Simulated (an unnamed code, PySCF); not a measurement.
Caution: the restricted solution is unstable towards spin-unrestricted or complex orbitals, so a lower solution exists and this singlet may not be the ground state. This singlet is an excited state, 0.64 eV above the relaxed triplet at the level frozen-core CCSD(T)/cc-pVTZ // B3LYP-D3(BJ)/def2-TZVP (unnamed code).

B3LYP has the VWN-RPA correlation part, as in Gaussian. 

Species: C2H6Si, SMILES `[SiH3][C]C` (excited singlet) (charge 0, multiplicity 1).

Question: Give the HOMO, HOMO–LUMO gap and LUMO at the level B3LYP-D3(BJ)/def2-TZVP (PySCF).

Answer: 
```yaml
HOMO: -5.74 eV
HOMO–LUMO gap: 2.86 eV
LUMO: -2.88 eV
```
